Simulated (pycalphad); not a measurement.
An equivalent pycalphad script:

```python
from pycalphad import Database, equilibrium, calculate, variables as v
import numpy as np
db = Database('COST507.tdb')
comps = ['AL', 'ZN', 'SN', 'VA']
phases = ['BCT_A5', 'FCC_A1', 'HCP_ZN', 'LIQUID']
eq = equilibrium(db, comps, phases, {v.X('ZN'): 0.0074, v.X('SN'): 0.0078, v.T: np.arange(1100, 349, -20), v.P: 101325, v.N: 1}, output=['HM', 'SM'])
```

Source of the numbers: pycalphad with the COST 507 light-alloy database (1999); pressure 1 atm. The data set is of 1999 and partly superseded. Phase fractions are per mole of atoms.

Results at three of the temperatures:

```
T = 920.00 K, P = 101325 Pa, N = 1 mol of atoms
G = -37745 J/mol, H = 23157 J/mol, S = 66.20 J/(mol K)  (SER reference)
chemical potentials (J/mol): Al -37080, Zn -79869, Sn -81730
phase             fraction      x(Al)      x(Zn)      x(Sn)
FCC_A1              0.5094     0.9953     0.0042   0.000504
LIQUID              0.4906     0.9739     0.0107     0.0154
```

```
T = 460.00 K, P = 101325 Pa, N = 1 mol of atoms
G = -14163 J/mol, H = 4232 J/mol, S = 39.99 J/(mol K)  (SER reference)
chemical potentials (J/mol): Al -13989, Zn -26368, Sn -24617
phase             fraction      x(Al)      x(Zn)      x(Sn)
FCC_A1              0.9922     0.9925     0.0074   1.33e-05
BCT_A5              0.0078     0.0058     0.0011     0.9931
```

```
T = 400.00 K, P = 101325 Pa, N = 1 mol of atoms
G = -11872 J/mol, H = 2660 J/mol, S = 36.33 J/(mol K)  (SER reference)
chemical potentials (J/mol): Al -11734, Zn -20712, Sn -20915
phase             fraction      x(Al)      x(Zn)      x(Sn)
FCC_A1              0.9922     0.9925     0.0074   1.84e-06
BCT_A5              0.0078     0.0022     0.0012     0.9965
```

Changes of the phase set, refined by bisection:

```
T (K)             phases above             phases below
-----  -----------------------  -----------------------
925.7                   liquid             fcc + liquid
497.2             fcc + liquid  bct (Sn) + fcc + liquid
497.1  bct (Sn) + fcc + liquid           bct (Sn) + fcc
```

FCC_A1 is fcc; BCT_A5 is bct (Sn).
